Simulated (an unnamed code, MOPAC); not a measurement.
Breaking a bond: BH, singlet. Each curve is given relative to its own lowest point near equilibrium.

| R / Å | A | B | C |
|---|---|---|---|
| 0.99 | 82.1 | 88.7 | 46.8 |
| 1.04 | 45.8 | 51.5 | 22.6 |
| 1.12 | 12.4 | 16.0 | 3.1 |
| 1.16 | 4.2 | 6.6 | 0.0 |
| 1.22 | 0.0 | 0.4 | 1.2 |
| 1.24 | 0.3 | 0.0 | 2.8 |
| 1.28 | 3.2 | 1.3 | 7.4 |
| 1.31 | 6.9 | 3.7 | 12.0 |
| 1.39 | 22.0 | 15.2 | 27.7 |
| 1.45 | 37.0 | 27.2 | 42.5 |
| 1.53 | 60.2 | 46.0 | 65.9 |
| 1.65 | 98.8 | 77.3 | 108.7 |
| 1.87 | 172.5 | 135.8 | 203.5 |
| 2.09 | 242.7 | 188.5 | 297.9 |
| 2.20 | 275.4 | 211.6 | 341.0 |
| 2.46 | 345.7 | 256.7 | 433.0 |
| 2.73 | 408.4 | 289.5 | 514.3 |
| 3.00 | 461.9 | 310.2 | 580.8 |
| 3.34 | 517.9 | 324.0 | 645.9 |
| 3.76 | 572.7 | — | 704.0 |
| 4.37 | 631.1 | — | 758.8 |
| 4.94 | 669.5 | — | 790.8 |

Energies in kJ/mol.

Match the curves with the methods SC NEVPT2 on CASSCF(4,5)/aug-cc-pVTZ, frozen core in the unnamed code; PM3, restricted, heats of formation in MOPAC; RHF/aug-cc-pVTZ in the unnamed code.

A is RHF; B is NEVPT2; C is PM3.

Dashes: no converged value, or the column stops at the first point that the program doubted or that broke a chosen test of continuity, which isn't proof of a fault.

The restricted form behind RHF, PM3 keeps the bonding electrons paired and can't separate into open-shell fragments.
